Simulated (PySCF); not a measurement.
Gas-phase reaction: 2 GaCl + 3 F = GaF₃ + GaCl₂

Energies from PySCF, thermal terms from the rigid-rotor harmonic-oscillator model, ideal gas at 1 bar. † marks an energy on the PBE0/def2-TZVP geometry and frequencies. MP2 freezes the core. Open shells (unrestricted): F (multiplicity 2, electronic degeneracy 6), GaCl₂ (multiplicity 2); the rest are closed-shell singlets. Spin-orbit splitting is ignored; it lowers the true energy and changes the entropy of F. Ga: all electrons, no relativistic terms. GaCl₂: computed as isolated molecules; such fragments, hydroxides, amides, oligomers or adducts are transient or little studied in the gas. MP2 isn't extrapolated to the basis-set limit; its ΔH°(298 K) is -1202.7 kJ in def2-SVP and -1244.3 kJ in def2-TZVPP. The harmonic model lacks anharmonicity and excited electronic states, which grow with temperature; levels with a mode under 35 cm⁻¹ are left out. Soft modes under 120 cm⁻¹ make the harmonic entropy rough for GaCl₂.

ΔH° and ΔS° at 298 K: BLYP/def2-TZVP† -1099 kJ, -367 J/K; MP2/def2-SVP† -1203 kJ, -367 J/K; PBE0/def2-SVP† -1116 kJ, -367 J/K; r2SCAN/def2-TZVP† -1166 kJ, -367 J/K; ωB97M-V/def2-TZVP† -1121 kJ, -367 J/K; ωB97X-V/def2-TZVP† -1146 kJ, -367 J/K.

Problem. With the heat capacities included, give log10 K (1 bar) at 500, 600, 1800, 2000, 2500 K from BLYP/def2-TZVP†, MP2/def2-SVP†, PBE0/def2-SVP†, r2SCAN/def2-TZVP†, ωB97M-V/def2-TZVP†, ωB97X-V/def2-TZVP†.

Solution. 
```
T (K)  BLYP/def2-TZVP†  MP2/def2-SVP†  PBE0/def2-SVP†  r2SCAN/def2-TZVP†  ωB97M-V/def2-TZVP†  ωB97X-V/def2-TZVP†
-----  ---------------  -------------  --------------  -----------------  ------------------  ------------------
500               95.6          106.4            97.4              102.6                97.9               100.6
600               76.4           85.5            77.9               82.3                78.3                80.6
1800              12.5           15.6            13.0               14.5                13.2                13.9
2000               9.4           12.1             9.8               11.1                 9.9                10.6
2500               3.6            5.8             4.0                5.0                 4.1                 4.6
```
